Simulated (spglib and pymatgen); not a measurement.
Space group I-4 (No. 82); a = b = 5.6791 Å, c = 11.3092 Å, α = β = γ = 90.00°

```
atom  site  symmetry       x       y       z
----  ----  --------  ------  ------  ------
Ga      2c      -4..  0.0000  0.5000  0.2500
Cu      2d      -4..  0.5000  0.0000  0.2500
Sn      2b      -4..  0.0000  0.0000  0.5000
Se      8g         1  0.2713  0.2670  0.3736
```

The cell is strained by +3 % along [111]; perpendicular directions and fractional coordinates are kept.

Q: What space group results, and how do the sites split?

A: Triclinic, point group 1 (order 1, from 4), Pearson symbol aP7. Geometry alone; nothing is said of energy. Sites in one of the equivalent settings:

Space group P1 (No. 1); a = b = 5.708 Å, c = 6.958 Å, α = β = 66.56°, γ = 89.42°

```tsv
atom	site	symmetry	x	y	z
Ga	1a	1	0.7500	0.2500	0.5000
Cu	1a	1	0.2500	0.7500	0.5000
Sn	1a	1	0.5000	0.5000	0.0000
Se	1a	1	0.3551	0.3594	0.7472
Se	1a	1	0.1065	0.6449	0.2528
Se	1a	1	0.8977	0.8935	0.7472
Se	1a	1	0.6406	0.1023	0.2528
```

The structure is the DFT-relaxed one (GGA, GGA+U or r2SCAN) of Materials Project entry mp-1224922. By spglib and pymatgen, symprec 0.01 Å.
